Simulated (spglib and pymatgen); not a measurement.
```cif
data_Na12Nb24O66
_chemical_formula_sum 'Na12 Nb24 O66'
_space_group_name_H-M_alt 'R-3c :H'
_space_group_IT_number 167
_space_group_name_Hall '-R 3 2"c'
_cell_length_a 6.30800
_cell_length_b 6.30800
_cell_length_c 37.25856
_cell_angle_alpha 90.000
_cell_angle_beta 90.000
_cell_angle_gamma 120.000
loop_
_atom_site_label
_atom_site_type_symbol
_atom_site_symmetry_multiplicity
_atom_site_Wyckoff_symbol
_atom_site_fract_x
_atom_site_fract_y
_atom_site_fract_z
_atom_site_occupancy
Na1 Na 12 c 0.00000 0.00000 0.16754 1
Nb1 Nb 18 e 0.36278 0.36278 0.75000 1
Nb2 Nb 6 b 0.00000 0.00000 0.00000 1
O1 O 36 f 0.24548 0.27665 0.03168 1
O2 O 18 e 0.24689 0.24689 0.25000 1
O3 O 12 c 0.00000 0.00000 0.09520 1
```

Problem. Treat the ions as point charges Na +1, Nb +5, O -2: what are the Madelung potentials and the lattice sum per formula unit?

Solution. Ewald energy -804.76 eV per Na2Nb4O11 (-77647 kJ/mol). Potentials: Na (12c) -14.69 V, Nb (18e) -51.09 V, Nb (6b) -50.72 V, O (36f) 24.81 V, O (18e) 25.38 V, O (12c) 27.53 V (zero of potential: the cell average). This is the point-charge term alone, without repulsion, polarisation or covalency.

Structure: Materials Project mp-540706, relaxed with DFT. Worked out with spglib and pymatgen to 0.01 Å.
